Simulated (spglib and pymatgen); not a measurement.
# CsMgPO4 in Pnma

Space group Pnma (No. 62); a = 9.0612 Å, b = 5.5936 Å, c = 9.8996 Å, α = 90.00°, β = 90.00°, γ = 90.00°

```json
[
 {"atom": "Cs", "site": "4c", "symmetry": ".m.", "x": "0.0019", "y": "0.7500", "z": "0.1955"},
 {"atom": "Mg", "site": "4c", "symmetry": ".m.", "x": "0.3232", "y": "0.2500", "z": "0.0813"},
 {"atom": "P", "site": "4c", "symmetry": ".m.", "x": "0.2054", "y": "0.2500", "z": "0.4150"},
 {"atom": "O", "site": "4c", "symmetry": ".m.", "x": "0.0354", "y": "0.2500", "z": "0.4148"},
 {"atom": "O", "site": "8d", "symmetry": "1", "x": "0.2648", "y": "0.0245", "z": "0.4895"},
 {"atom": "O", "site": "4c", "symmetry": ".m.", "x": "0.2638", "y": "0.2500", "z": "0.2685"}
]
```

Problem. List all atoms of the conventional cell.

Solution. 28 atoms, in fractional coordinates:

```json
[
 {"atom": "Cs", "x": "0.0019", "y": "0.7500", "z": "0.1955"},
 {"atom": "Cs", "x": "0.4981", "y": "0.2500", "z": "0.6955"},
 {"atom": "Cs", "x": "0.5019", "y": "0.7500", "z": "0.3045"},
 {"atom": "Cs", "x": "0.9981", "y": "0.2500", "z": "0.8045"},
 {"atom": "Mg", "x": "0.1768", "y": "0.7500", "z": "0.5813"},
 {"atom": "Mg", "x": "0.3232", "y": "0.2500", "z": "0.0813"},
 {"atom": "Mg", "x": "0.6768", "y": "0.7500", "z": "0.9187"},
 {"atom": "Mg", "x": "0.8232", "y": "0.2500", "z": "0.4187"},
 {"atom": "P", "x": "0.2054", "y": "0.2500", "z": "0.4150"},
 {"atom": "P", "x": "0.2946", "y": "0.7500", "z": "0.9150"},
 {"atom": "P", "x": "0.7054", "y": "0.2500", "z": "0.0850"},
 {"atom": "P", "x": "0.7946", "y": "0.7500", "z": "0.5850"},
 {"atom": "O", "x": "0.0354", "y": "0.2500", "z": "0.4148"},
 {"atom": "O", "x": "0.4646", "y": "0.7500", "z": "0.9148"},
 {"atom": "O", "x": "0.5354", "y": "0.2500", "z": "0.0852"},
 {"atom": "O", "x": "0.9646", "y": "0.7500", "z": "0.5852"},
 {"atom": "O", "x": "0.2352", "y": "0.5245", "z": "0.9895"},
 {"atom": "O", "x": "0.2352", "y": "0.9755", "z": "0.9895"},
 {"atom": "O", "x": "0.2648", "y": "0.0245", "z": "0.4895"},
 {"atom": "O", "x": "0.2648", "y": "0.4755", "z": "0.4895"},
 {"atom": "O", "x": "0.7352", "y": "0.5245", "z": "0.5105"},
 {"atom": "O", "x": "0.7352", "y": "0.9755", "z": "0.5105"},
 {"atom": "O", "x": "0.7648", "y": "0.0245", "z": "0.0105"},
 {"atom": "O", "x": "0.7648", "y": "0.4755", "z": "0.0105"},
 {"atom": "O", "x": "0.2362", "y": "0.7500", "z": "0.7685"},
 {"atom": "O", "x": "0.2638", "y": "0.2500", "z": "0.2685"},
 {"atom": "O", "x": "0.7362", "y": "0.7500", "z": "0.7315"},
 {"atom": "O", "x": "0.7638", "y": "0.2500", "z": "0.2315"}
]
```

Coordinates from mp-18329 of the Materials Project (computed, not measured). (spglib and pymatgen; tolerance 0.01 Å.)
